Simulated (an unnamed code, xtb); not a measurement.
One start, two levels: Al2(mu-Me)2H4 (intended: bonds 1 Al–Al, 4 Al–C, 4 Al–H, 6 C–H), every atom displaced at random, sigma 0.20 A.

```xyz
14

Al     0.0698     1.1589    -0.8263
Al     0.3093    -0.7382     1.2005
C     -1.6024     0.1495     0.3271
H     -2.3895     1.0778    -0.0955
H     -2.2830    -0.5827     1.0468
H     -2.1891    -0.4013    -0.5313
H      0.4241     2.3749     0.2930
H     -0.0644     1.5698    -1.7141
C      1.5095    -0.2023    -0.2532
H      2.5082    -1.2770    -0.1403
H      2.2488     0.3168    -1.1246
H      1.2694    -0.8735    -1.2085
H      0.4676    -0.1626     2.3250
H     -0.2784    -2.4103     0.7013
```
Charge 0, spin multiplicity 1.

With GFN2-xTB in xtb the first stationary point (minimum) lies 291.8 kcal/mol below the start; the intended bonds are there; point group C2v.

Question: What does PBE0/def2-TZVP, restricted as run in the unnamed code give from the same start?

Answer: The same connectivity: the first stationary point (minimum) lies 282.4 kcal/mol below the start; the intended bonds are there; point group C2v.
Bond lengths (Å): Al1–Al2 2.561, Al1–C3 2.130, Al1–H7 1.585, Al1–H8 1.583, Al1–C9 2.130, Al2–C3 2.130, Al2–C9 2.130, Al2–H13 1.585, Al2–H14 1.583, C3–H4 1.100, C3–H5 1.100, C3–H6 1.091, C9–H10 1.100, C9–H11 1.100 (the first ones only); angles (°): Al2–Al1–C3 53.0, Al2–Al1–H7 110.0, Al2–Al1–H8 126.3, Al2–Al1–C9 53.1, C3–Al1–H7 109.1, C3–Al1–H8 104.6, C3–Al1–C9 104.1, H7–Al1–H8 123.7, H7–Al1–C9 109.1, H8–Al1–C9 104.6, Al1–Al2–C3 53.0, Al1–Al2–C9 53.0, Al1–Al2–H13 110.0, Al1–Al2–H14 126.4 (the first ones only).  Bonds are judged by distance (1.2 times the sum of covalent radii, 1.32 for bridging hydrogen, 1.5 where pieces are held stiffly; atoms across a flat four-ring of two O, N, S or halogen bridges, and doubly bridged s-block atoms, are not joined).
